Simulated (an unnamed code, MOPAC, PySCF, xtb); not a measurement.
Complex: AsH3 (SMILES [AsH3]) (first 4 atoms) with C3H8 (SMILES CCC); geometry from B3LYP-D3(BJ)/def2-TZVP, rigid monomers moved along the line of their centres of mass till As1···C6 is 4.30 Å.
(charge 0, multiplicity 1):
```xyz
15

As    -0.3378    -0.1415    -0.3731
H      0.0443     0.0141    -1.8420
H      0.7288    -1.2070    -0.1492
H      0.6085     0.9752     0.0512
C      0.6964    -0.8198     5.2241
C      0.2071    -0.2613     3.8907
C     -0.6380     0.9992     4.0508
H      1.2987    -1.7197     5.0857
H      1.3088    -0.0866     5.7550
H     -0.1444    -1.0773     5.8730
H     -0.3762    -1.0255     3.3684
H      1.0679    -0.0442     3.2512
H     -0.9856     1.3745     3.0867
H     -1.5183     0.8038     4.6681
H     -0.0666     1.7955     4.5342
```

Monomers are frozen at their geometry in the pair; levels with a basis set take the counterpoise correction.

The state reached by PM3 isn't checked.

Run with the unnamed code (Gaussian basis) for Hartree–Fock, density functionals and correlated methods; MOPAC for PM3 (differences of heats of formation); PySCF for the dispersion terms; xtb for the GFN methods. Values without a source in brackets are computed.

Problem. One of these levels gives -2.11 kcal/mol for the interaction energy. Which?
(A) GFN-FF
(B) PBE-D4/def2-TZVPPD
(C) PM3
(D) GFN2-xTB

Solution. D, GFN2-xTB. The others give -0.79 (GFN-FF), 1.81 (PM3), -1.17 (PBE-D4/def2-TZVPPD)

The unnamed code is a program for electronic structure.
